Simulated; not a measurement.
A self-consistent single point of NiO (R3m, 4 atoms in the cell) with the unnamed code.

Method of the run: PBEsol, default PAW files made with PBE (plane waves; the unnamed code).

The change in words: lattice scaled by 0.98; kpoints.mp_grid.grid: 10 10 10 → 14 14 14. Reference geometry:
```xyz
4
Lattice="4.1591 2.0795 2.0795 2.0795 4.1591 2.0795 2.0795 2.0795 4.1591" Properties=species:S:1:pos:R:3 pbc="T T T"
Ni     0.0289     0.0289     0.0289
Ni     4.1591     4.1591     4.1591
O      2.0795     2.0795     2.0795
O      6.2386     6.2386     6.2386
```
Moments meant for the start (each program seeds them in its own way; μB, in the order of the atoms Ni Ni O O): 2.0 -2.0 0.0 0.0.

Reference input (self-consistent single point, DFT, PBEsol, plane waves, default PAW files made with PBE): basis.ecutwfc = 420 eV; kpoints.mp_grid.grid = 10 10 10; hamiltonian.xc = pbesol; hamiltonian.pseudopotentials = {kind: paw} (the program's default PAW files); magnetization.spin_polarized = true; scf.occupations.method = fermi_dirac; scf.occupations.width = 0.01 eV. This run's input differs from it in these lines:

Input for the unnamed code:
```diff
@@ -2,5 +2,5 @@
   lattice:
-    - [4.159100, 2.079550, 2.079550]
-    - [2.079550, 4.159100, 2.079550]
-    - [2.079550, 2.079550, 4.159100]
+    - [4.075918, 2.037959, 2.037959]
+    - [2.037959, 4.075918, 2.037959]
+    - [2.037959, 2.037959, 4.075918]
   atoms:
@@ -13,3 +13,3 @@
 kpoints:
-  mp_grid: { grid: [10, 10, 10] }
+  mp_grid: { grid: [14, 14, 14] }
 hamiltonian:
```

Output (repeated stretches shortened):

```
SCF iter   1: F=—  HF=-12726.450704 eV  |F-HF|=—  |Δ(HF+E_count)|=         —  Δρ=1.51e-1 (↑1.51e-1 ↓1.50e-1)  dr2=1.21e1  dr2_m=2.86e0  M=0.002 μB ∫|m|=2.197 μB  β_m=0.30  ethr=3.10e-3  ⟨swp⟩=5.1  Hψ=67902  notcnv=0
Mixer restart at iter 1: flushing history
all-band conjugate gradients solve this SCF's bands
preconditioner: auto → Kerker (q_TF=auto, 2.892 Å⁻¹)
spin=Collinear: Kerker preconditioning applied to the charge; magnetization (m = ρ↑ − ρ↓) channel mixes plain (no charge-response kernel on spin).
   [... lines left out ...]
SCF iter  12: F=—  HF=-12729.038718 eV  |F-HF|=—  |Δ(HF+E_count)|=   3.32e-7  Δρ=1.01e-5 (↑1.01e-5 ↓6.47e-6)  dr2=2.34e-8  dr2_m=1.48e-8  M=0.000 μB ∫|m|=2.818 μB  β_m=0.83  ethr=8.92e-10  ⟨swp⟩=2.9  Hψ=32664  notcnv=0  defer=2029
SCF iter  13: F=-12729.038718 eV  HF=-12729.038718 eV  |F-HF|=1.07e-8  |Δ(HF+E_count)|=   3.02e-8  Δρ=4.13e-6 (↑4.03e-6 ↓4.13e-6)  dr2=1.33e-8  dr2_m=2.61e-9  M=0.000 μB ∫|m|=2.818 μB  ethr=4.87e-11  ⟨swp⟩=7.5  Hψ=80391  notcnv=0
SCF 1 converged in 13 iterations: F = -12729.038718 eV  dr2 = 1.33e-8
Magnetization: 0.0000 μB (24.0000 up, 24.0000 down)
Absolute magnetization: 2.8176 μB (∫|ρ↑−ρ↓|, with the PAW one-centre terms)
Spin contamination: 1.3603 ħ² per cell (⟨S²⟩ above its minimum at these occupations)
Per-site moments (μB) at R_I (Å): [(1.2623499026067349, 0.8291539730560209), (-1.2651522467112677, 0.8406580874999999), (-0.01328404982442495, 0.8406580874999999), (0.012831861683916843, 0.8291539730560209)]
Free energy (F): -12729.038718 eV
Internal energy: -12729.038718 eV  (E = F + TS)
E sigma→0 (E₀):  -12729.038718 eV
Fermi energy:    15.796544 eV
--- Forces (eV/Å), atoms counted from 1 ---
  atom   1  Ni    -0.33612826    -0.33612826    -0.33612826
  atom   2  Ni     0.17211102     0.17211102     0.17211102
  atom   3  O      0.07113132     0.07113132     0.07113132
  atom   4  O      0.09288999     0.09288999     0.09288999
--- Stress (GPa, compression-positive) ---
        7.898837      -0.461507      -0.461507
       -0.461507       7.898837      -0.461507
       -0.461507      -0.461507       7.898837
  P = ⅓ Tr σ = 7.8988 GPa (78.988 kbar)
  The stress holds the Pulay correction. Without it, at fixed plane waves, as pw.x and ABINIT print it: P = 7.0803 GPa
```

The run converged in 13 iterations. Against the reference run the free energy goes up by 2.2 meV/atom, the pressure goes from -5.80 to 7.90 GPa, the largest force goes from 0.489 to 0.582 eV/Å and the gap on the mesh moves little (0.738 to 0.729 eV).

The starting cell has typed, rounded lattice constants, without a prior relaxation at this level. Its lattice was rescaled by up to half a per cent. One atom was moved a little off its site on purpose. For this run, on top of that: lattice scaled by 0.98. The magnetic order is the one reached from the typed start; others were not searched systematically. With a pressure of about 8 GPa the cell is away from its equilibrium volume at this level. The unnamed code's pressure includes its estimate of the finite-basis (Pulay) stress. Without the estimate this run gives 7.08 GPa.

Cost on one core of a shared machine: roughly 40 s.
